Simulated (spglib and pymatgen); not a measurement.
# K3Mn2F7 in I4/mmm

Space group I4/mmm (No. 139); a = 4.1740 Å, b = 4.1740 Å, c = 21.4742 Å, α = 90.00°, β = 90.00°, γ = 90.00°

```
atom  site  symmetry       x       y       z
----  ----  --------  ------  ------  ------
K       4e       4mm  0.0000  0.0000  0.3151
K       2b     4/mmm  0.0000  0.0000  0.5000
Mn      4e       4mm  0.0000  0.0000  0.0983
F       2a     4/mmm  0.0000  0.0000  0.0000
F       8g      2mm.  0.0000  0.5000  0.0962
F       4e       4mm  0.0000  0.0000  0.1955
```

Task: Describe the stacking of atomic layers parallel to (110) and the surface mesh of an ideal cut.

Result: Surface mesh 5.903 Å × 11.135 Å, angle 105.4°, area 63.38 Å². The stacking repeats (up to a lateral shift) every 2.951 Å. Layers (atoms within 0.1 Å grouped), per mesh:

```tsv
layer	height (Å)	atoms	formal charge	gap to next (Å)
1	0.00	F4	-4	1.48
2	1.48	F3 K3 Mn2	+4	1.48
```

With formal charges K +1, Mn +2, F -1: every repeat unit of whole layers carries a dipole, Tasker type III (polar); the ideal cut needs charge compensation.

Structure: Materials Project mp-554144, relaxed with DFT. By spglib and pymatgen, symprec 0.01 Å.
